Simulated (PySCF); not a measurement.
Gas-phase reaction: Zn(OH)2 + 2 Cl2 ⇌ ZnCl2 + 2 HCl + O2

Computed with PySCF and rigid-rotor harmonic-oscillator thermochemistry at 1 bar. † marks an energy on the PBE0/def2-TZVP geometry and frequencies. MP2 and CCSD(T) freeze the core. Open shells (unrestricted): O2 (multiplicity 3); the rest are closed-shell singlets. B3LYP is the form with VWN-RPA correlation. Zn: all electrons, no relativistic terms. Zn(OH)2: computed as isolated molecules; such fragments, hydroxides, amides, oligomers or adducts are transient or little studied in the gas. MP2 isn't extrapolated to the basis-set limit. CCSD(T) isn't extrapolated to the basis-set limit.

HF/def2-TZVP† gives ΔH°(298 K) = -229 kJ.

What do B3LYP/def2-TZVP†, MP2/def2-SVP†, CCSD(T)/def2-TZVPP† give?

B3LYP/def2-TZVP†: -92 kJ; MP2/def2-SVP†: -181 kJ; CCSD(T)/def2-TZVPP†: -86 kJ. For scale, ΔH°(298 K) is -229 kJ at this level, -84 kJ at ωB97M-V/def2-TZVP†, and runs from -252 to -20 kJ over the 19 levels computed.
